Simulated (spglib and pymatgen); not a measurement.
A powder of Zr6Ga16Pd7 is cubic.

Simulated powder pattern, Cu Kα, λ = 1.54184 Å (kinematic, ideal powder, no thermal factors, no anomalous dispersion; the 18 strongest lines at most, above 1 %, up to 2θ = 90°):

```tsv
2θ (°)	I/Imax (%)
24.60	7.8
31.10	7.9
35.07	18
37.27	46
40.71	100
42.67	13
43.30	14
48.15	18
56.37	7.9
58.94	9.9
62.91	12
64.36	5.5
64.84	5.3
68.14	8.7
68.61	5.4
74.10	13
75.45	14
79.44	9.6
```

What lattice and cell parameters give these lines?

Centring F, a = b = c = 12.5365 Å, α = β = γ = 90.00°. Lines: 24.60° (222), 31.10° (331), 35.07° (422), 37.27° (333)+(511), 40.71° (440), 42.67° (531), 43.30° (600)+(442), 48.15° (622), 56.37° (731)+(553), 58.94° (800), 62.91° (660)+(822), 64.36° (751)+(555), 64.84° (662), 68.14° (753)+(911), 68.61° (842), 74.10° (844), 75.45° (933)+(771), 79.44° (666)+(10 2 2). The structure behind the pattern has space group Fm-3m (No. 225); the lines alone need not fix it.

Structure: Materials Project mp-1194145, relaxed with DFT. Analysis: spglib and pymatgen, 0.01 Å.
